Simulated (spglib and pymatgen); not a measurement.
Space group F-43m (No. 216); a = 7.362 Å, b = 7.362 Å, c = 7.362 Å, α = 90.00°, β = 90.00°, γ = 90.00°

```csv
atom,site,symmetry,x,y,z
Sm,4b,-43m,0.5000,0.5000,0.5000
Dy,4c,-43m,0.2500,0.2500,0.2500
Fe,16e,.3m,0.8751,0.8751,0.8751
```

Task: Compute the powder pattern for Co Kα radiation (λ = 1.79026 Å).

Result: Simulated powder pattern, Co Kα, λ = 1.79026 Å (kinematic, ideal powder, no thermal factors, no anomalous dispersion; the 30 strongest lines at most, above 1 %, up to 2θ = 90°):

```csv
2θ (°),d (Å),I/Imax (%),hkl
24.32,4.250,16,(111)
40.23,2.603,68,(220)
47.57,2.220,100,(311)
49.82,2.125,14,(222)
64.01,1.689,4.3,(331)
73.12,1.503,25,(422)
78.37,1.417,31,(511)+(333)
86.92,1.301,24,(440)
```

The structure is the DFT-relaxed one (GGA, GGA+U or r2SCAN) of Materials Project entry mp-1219091. (spglib and pymatgen; tolerance 0.01 Å.)
